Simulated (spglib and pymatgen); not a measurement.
Film: Ce(SnPt)2, P4/nmm, origin choice 1 (No. 129), a = b = 4.6306 Å, c = 10.5864 Å, α = β = γ = 90.00°.

Substrate: CaF2, Fm-3m (No. 225), a = b = c = 5.5160 Å, α = β = γ = 90.00°; face (001).

Task: How well do low-index faces of Ce(SnPt)2 match CaF2 (001)? Give a small common cell within about 3 % in length and 1 % in angle.

Result: Several could match; the one computed here: lattice matching after Zur and McGill, cells up to 250 Å², about 3 % in length and 1 % in angle, strain as put on the film; geometry alone, chemistry at the interface ignored.

```tsv
film face	film meshes	substrate meshes	area (Å²)	side 1 (Å)	side 2 (Å)	angle (°)	strain 1 (%)	strain 2 (%)
(001)	9	13	197.8	14.06	14.06	90.0	+1.2	+1.2
(100)	none	–	–	–	–	–	–	–
(110)	none	–	–	–	–	–	–	–
(101)	none	–	–	–	–	–	–	–
```

CaF2: Structure: Materials Project mp-2741, relaxed with DFT.

Coordinates from mp-672267 of the Materials Project (computed, not measured). By spglib and pymatgen, symprec 0.01 Å.
